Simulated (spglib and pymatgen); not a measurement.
**Mg$_{3}$Pt in P6₃cm**

Space group P6₃cm (No. 185); a = b = 7.896 Å, c = 8.332 Å, α = β = 90.00°, γ = 120.00°

```json
[
 {"atom": "Mg", "site": "2a", "symmetry": "3.m", "x": "0.0000", "y": "0.0000", "z": "0.3240"},
 {"atom": "Mg", "site": "4b", "symmetry": "3..", "x": "0.3333", "y": "0.6667", "z": "0.2144"},
 {"atom": "Mg", "site": "6c", "symmetry": "..m", "x": "0.2822", "y": "0.2822", "z": "0.0848"},
 {"atom": "Mg", "site": "6c", "symmetry": "..m", "x": "0.3751", "y": "0.3751", "z": "0.4293"},
 {"atom": "Pt", "site": "6c", "symmetry": "..m", "x": "0.3277", "y": "0.3277", "z": "0.7569"}
]
```

### Question
How many optical modes are there at Γ, of which symmetry, and which show in IR and Raman spectra?

### Answer
Point group 6mm, 24 atoms in the primitive cell, 72 modes. Γ = 8A1 + 4A2 + 4B1 + 8B2 + 12E1 + 12E2. Acoustic: A1 + E1. IR active: 7A1 + 11E1. Raman active: 7A1 + 11E1 + 12E2. Silent: 4A2 + 4B1 + 8B2. (Labels as in phonopy's character tables, standard setting.)…

Coordinates from mp-18707 of the Materials Project (computed, not measured). Analysis: spglib and pymatgen, 0.01 Å.
